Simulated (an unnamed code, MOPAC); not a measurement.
Molecule: AlCl2 (charge +1, singlet). SMILES: [Cl][Al+][Cl]
Coordinates optimised at B3LYP-D3(BJ)/def2-TZVP (unnamed code):
```
Al
Cl 1 2.0033
Cl 1 2.0033 2 180.00
```
Charge +1, spin multiplicity 1.

Quantity: vertical ionisation energy to the doublet, in eV. Conventions: dispersion terms only where a functional's name holds one; spin-orbit terms left out; PM7 with its own dispersion and hydrogen-bond terms; open shells spin-unrestricted; 6-31G* and kin with 6d, 5d where marked; each state is the SCF solution reached for its charge and spin; 6-311+G** with 5d, 6d on Na to Ar in the unnamed code; non-relativistic. First-principles rows: single points at B3LYP-D3(BJ) geometries (unnamed code). Semi-empirical rows: differences of heats of formation at the shared geometry for vertical values. The spin state of an ion or metal species was assumed, not searched.

```csv
level,program,vertical ionisation energy to the doublet (eV)
AM1,MOPAC,17.90
PM3,MOPAC,16.05
PM7,MOPAC,17.57
HF/6-311+G**,unnamed code,17.67
PBE/6-31G*,unnamed code,17.86
PBE/6-311+G**,unnamed code,17.84
B3LYP/6-31G*,unnamed code,18.18
B3LYP/def2-TZVPD,unnamed code,18.09
wB97M-V/def2-TZVPD,unnamed code,18.58
```

No value to compare with is used here. The 7 habitual levels span 16.05 (PM3) to 18.18 eV (B3LYP/6-31G*); wB97M-V/def2-TZVPD gives 18.58.

The levels are drawn from those run, B3LYP/6-31G* more often than the rest, none by its result; left out are runs that failed, that the program found above a lower state of the same kind, or whose <S^2> lies over 0.5 above the pure value.
